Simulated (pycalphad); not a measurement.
All values are pycalphad results on the COST 507 light-alloy database (1999) (1 atm), not direct measurements. The database dates from 1999; later assessments differ in places, in temperatures and in the compounds included. Phase fractions are per mole of atoms. Kinetics are ignored, which matters at the lower temperatures.

Question: Give the equilibrium state of Ta-39.7Ti (at.%) at 700 K.

Answer: BCC_A2, fraction 0.737, with 18.9 Ti at.%; HCP_A3, fraction 0.263, with 98.0 Ti at.%.

Question: Give the equilibrium state of Ta-39.7Ti (at.%) at 2500 K.

Answer: 
```
T = 2500.00 K, P = 101325 Pa, N = 1 mol of atoms
G = -193730 J/mol, H = 78707 J/mol, S = 108.97 J/(mol K)  (SER reference)
chemical potentials (J/mol): Ta -196114, Ti -190109
phase             fraction      x(Ta)      x(Ti)
BCC_A2              0.7411     0.6459     0.3541
LIQUID              0.2589     0.4801     0.5199
```

BCC_A2 is bcc; HCP_A3 is hcp.
